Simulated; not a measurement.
Input:

Input for the program:
```yaml
crystal:
  periodic: [false, false, false]
  atoms:
    - {symbol: Si, position_ang: [-1.11901069, -0.04750301, -0.00875734]}
    - {symbol: Si, position_ang: [1.11901069, 0.04750301, 0.00875734]}
    - {symbol: H, position_ang: [-1.90581673, 1.18910976, -0.10200097]}
    - {symbol: H, position_ang: [-1.79955138, -1.34640597, 0.07300289]}
    - {symbol: H, position_ang: [1.90581673, -1.18910976, 0.10200097]}
    - {symbol: H, position_ang: [1.79955138, 1.34640597, -0.07300289]}
basis:
  gaussian:
    orbitals: def2-TZVPD
hamiltonian:
  xc: {name: B3LYP}
total_charge: 1
magnetization: {spin_polarized: true, initial_magnetization: 1}
output: {forces: true}
```

Problem. What final total energy does it print?

Solution. -581.09072 Eh (B3LYP/def2-TZVPD). The basis has 122 functions.
